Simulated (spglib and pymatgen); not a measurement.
Space group Pnnm (No. 58); a = 7.213 Å, b = 9.293 Å, c = 3.072 Å, α = β = γ = 90.00°

```
atom  site  symmetry       x       y       z
----  ----  --------  ------  ------  ------
V       4g       ..m  0.3128  0.3670  0.0000
V       4g       ..m  0.0742  0.6391  0.0000
B       4g       ..m  0.6136  0.0400  0.0000
B       4g       ..m  0.6223  0.2314  0.0000
Ir      4g       ..m  0.1267  0.1043  0.0000
```

### Question
List all atoms of the conventional cell.

### Answer
20 atoms, in fractional coordinates:

| atom | x | y | z |
|---|---|---|---|
| V | 0.1872 | 0.8670 | 0.5000 |
| V | 0.3128 | 0.3670 | 0.0000 |
| V | 0.6872 | 0.6330 | 0.0000 |
| V | 0.8128 | 0.1330 | 0.5000 |
| V | 0.0742 | 0.6391 | 0.0000 |
| V | 0.4258 | 0.1391 | 0.5000 |
| V | 0.5742 | 0.8609 | 0.5000 |
| V | 0.9258 | 0.3609 | 0.0000 |
| B | 0.1136 | 0.4600 | 0.5000 |
| B | 0.3864 | 0.9600 | 0.0000 |
| B | 0.6136 | 0.0400 | 0.0000 |
| B | 0.8864 | 0.5400 | 0.5000 |
| B | 0.1223 | 0.2686 | 0.5000 |
| B | 0.3777 | 0.7686 | 0.0000 |
| B | 0.6223 | 0.2314 | 0.0000 |
| B | 0.8777 | 0.7314 | 0.5000 |
| Ir | 0.1267 | 0.1043 | 0.0000 |
| Ir | 0.3733 | 0.6043 | 0.5000 |
| Ir | 0.6267 | 0.3957 | 0.5000 |
| Ir | 0.8733 | 0.8957 | 0.0000 |

The structure is the DFT-relaxed one (GGA, GGA+U or r2SCAN) of Materials Project entry mp-1189371. By spglib and pymatgen, symprec 0.01 Å.
